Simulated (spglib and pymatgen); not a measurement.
Space group P4/nmm, origin choice 1 (No. 129); a = 4.1613 Å, b = 4.1613 Å, c = 9.8703 Å, α = 90.00°, β = 90.00°, γ = 90.00°

| atom | site | symmetry | x | y | z |
|---|---|---|---|---|---|
| Ce | 2c | 4mm | 0.5000 | 0.0000 | 0.2444 |
| Si | 2c | 4mm | 0.0000 | 0.5000 | 0.3706 |
| Si | 2a | -4m2 | 0.0000 | 0.0000 | 0.0000 |
| Ir | 2c | 4mm | 0.0000 | 0.5000 | 0.1271 |
| Ir | 2b | -4m2 | 0.5000 | 0.5000 | 0.5000 |

**Question.** Generate every atomic position in the conventional cell.

**Answer.** 10 atoms, in fractional coordinates:

```tsv
atom	x	y	z
Ce	0.0000	0.5000	0.7556
Ce	0.5000	0.0000	0.2444
Si	0.0000	0.5000	0.3706
Si	0.5000	0.0000	0.6294
Si	0.0000	0.0000	0.0000
Si	0.5000	0.5000	0.0000
Ir	0.0000	0.5000	0.1271
Ir	0.5000	0.0000	0.8729
Ir	0.0000	0.0000	0.5000
Ir	0.5000	0.5000	0.5000
```

Structure: Materials Project mp-21900, relaxed with DFT. (spglib and pymatgen; tolerance 0.01 Å.)
